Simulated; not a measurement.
Worked example: self-consistent single point of K2MgCl4 (I4/mmm, 7 atoms in the cell) in the unnamed code.

Method: LDA (PW92), default PAW files made with PBE (plane waves; the unnamed code).

```
CELL_PARAMETERS angstrom
     -2.45620     2.45620     8.60500
      2.45620    -2.45620     8.60500
      2.45620     2.45620    -8.60500
ATOMIC_POSITIONS crystal
  Mg 0.00000 0.00000 0.00000
  K  0.36075 0.36075 0.00000
  K  0.63925 0.63925 0.00000
  Cl 0.50000 0.00000 0.50000
  Cl 0.00000 0.50000 0.50000
  Cl 0.18240 0.18240 0.00000
  Cl 0.81760 0.81760 0.00000
```

Reference input (self-consistent single point, DFT, LDA (PW92), plane waves, default PAW files made with PBE): kpoints.mp_grid.grid = 7 7 7; hamiltonian.xc = lda; hamiltonian.pseudopotentials = {kind: paw} (the program's default PAW files); scf.occupations.method = gaussian; scf.occupations.width = 0.02 Ry. This run's input differs from it in these lines:

Input for the unnamed code:
```diff
@@ -15,3 +15,3 @@
 kpoints:
-  mp_grid: { grid: [7, 7, 7] }
+  mp_grid: { grid: [4, 4, 4], shift: [0.5, 0.5, 0.5] }
 hamiltonian:
```

Log, with long lists cut:

```
SCF iter   1: F=—  HF=-9082.860177 eV  |F-HF|=—  |Δ(HF+E_count)|=         —  Δρ=6.15e-3  dr2=8.98e-2  ethr=1.77e-3  ⟨swp⟩=8.5  Hψ=1829  notcnv=0
all-band conjugate gradients solve this SCF's bands
preconditioner: auto → Resta (q_TF=auto, 2.193 Å⁻¹)
SCF iter   2: F=—  HF=-9082.831770 eV  |F-HF|=—  |Δ(HF+E_count)|=   2.84e-2  Δρ=3.01e-3  dr2=1.84e-2  ethr=1.60e-4  ⟨swp⟩=2.7  Hψ=779  notcnv=0  defer=1
   [... lines left out ...]
SCF iter   4: F=—  HF=-9082.825473 eV  |F-HF|=—  |Δ(HF+E_count)|=   2.03e-4  Δρ=1.29e-4  dr2=4.92e-5  ethr=1.90e-6  ⟨swp⟩=2.6  Hψ=563  notcnv=0  defer=1
SCF iter   5: F=—  HF=-9082.825569 eV  |F-HF|=—  |Δ(HF+E_count)|=   9.64e-5  Δρ=5.14e-5  dr2=8.30e-6  ethr=8.79e-8  ⟨swp⟩=2.0  Hψ=597  notcnv=0  defer=1
SCF iter   6: F=—  HF=-9082.825568 eV  |F-HF|=—  |Δ(HF+E_count)|=   1.14e-6  Δρ=9.56e-6  dr2=2.57e-7  ethr=1.48e-8  ⟨swp⟩=2.0  Hψ=576  notcnv=0  defer=1
SCF iter   7: F=-9082.825568 eV  HF=-9082.825568 eV  |F-HF|=7.85e-9  |Δ(HF+E_count)|=   1.12e-7  Δρ=2.90e-6  dr2=1.98e-8  ethr=1.79e-10  ⟨swp⟩=12.4  Hψ=1961  notcnv=0
SCF 1 converged in 7 iterations: F = -9082.825568 eV  dr2 = 1.98e-8
Free energy (F): -9082.825568 eV
Internal energy: -9082.825568 eV  (E = F + TS)
E sigma→0 (E₀):  -9082.825568 eV
Fermi energy:    2.643550 eV
--- Forces (eV/Å), atoms counted from 1 ---
  atom   1  Mg     0.00000000     0.00000000     0.00000000
  atom   2  K      0.00000000     0.00000000    -0.40366805
  atom   3  K     -0.00000000     0.00000000     0.40366805
  atom   4  Cl     0.00000000     0.00000000     0.00000000
  atom   5  Cl     0.00000000     0.00000000     0.00000000
  atom   6  Cl     0.00000000     0.00000000    -1.05857869
  atom   7  Cl     0.00000000     0.00000000     1.05857869
--- Stress (GPa, compression-positive) ---
       -3.167472       0.000000       0.000000
        0.000000      -3.167472       0.000000
        0.000000       0.000000      -5.766768
  P = ⅓ Tr σ = -4.0339 GPa (-40.339 kbar)
  The stress holds the Pulay correction. Without it, at fixed plane waves, as pw.x and ABINIT print it: P = -4.0371 GPa
```

The run converged in 7 iterations. Against the reference run the free energy is nearly the same (within 1 meV/atom), the pressure stays at -4.03 GPa, the largest force stays at 1.059 eV/Å and the gap on the mesh goes from 2.930 to 2.966 eV.

The starting cell was generated: these elements placed on a structure prototype, without a prior relaxation; it need not be a known phase or ordering of this composition. Forces in this geometry exceed 1 eV/Å. The unnamed code's pressure includes its estimate of the finite-basis (Pulay) stress. The shifted mesh does not hold Γ, so a gap read on it misses any band edge there.
